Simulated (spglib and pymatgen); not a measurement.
```cif
data_F24K4Mg8Na4
_chemical_formula_sum 'K4 Na4 Mg8 F24'
_space_group_name_H-M_alt 'Fm-3m'
_space_group_IT_number 225
_space_group_name_Hall '-F 4 2 3'
_cell_length_a 8.01510
_cell_length_b 8.01510
_cell_length_c 8.01510
_cell_angle_alpha 90.000
_cell_angle_beta 90.000
_cell_angle_gamma 90.000
loop_
_atom_site_label
_atom_site_type_symbol
_atom_site_symmetry_multiplicity
_atom_site_Wyckoff_symbol
_atom_site_fract_x
_atom_site_fract_y
_atom_site_fract_z
_atom_site_occupancy
K1 K 4 a 0.00000 0.00000 0.00000 1
Na1 Na 4 b 0.50000 0.50000 0.50000 1
Mg1 Mg 8 c 0.25000 0.25000 0.25000 1
F1 F 24 d 0.00000 0.25000 0.25000 1
```

Question: Do the factor-group analysis of the Γ-point phonons.

Answer: Point group m-3m, 10 atoms in the primitive cell, 30 modes. Γ = T2g + A2u + Eu + 6T1u + 2T2u. Acoustic: T1u. IR active: 5T1u. Raman active: T2g. Silent: A2u + Eu + 2T2u. (Labels as in phonopy's character tables, standard setting.)

Coordinates from mp-1223317 of the Materials Project (computed, not measured). By spglib and pymatgen, symprec 0.01 Å.
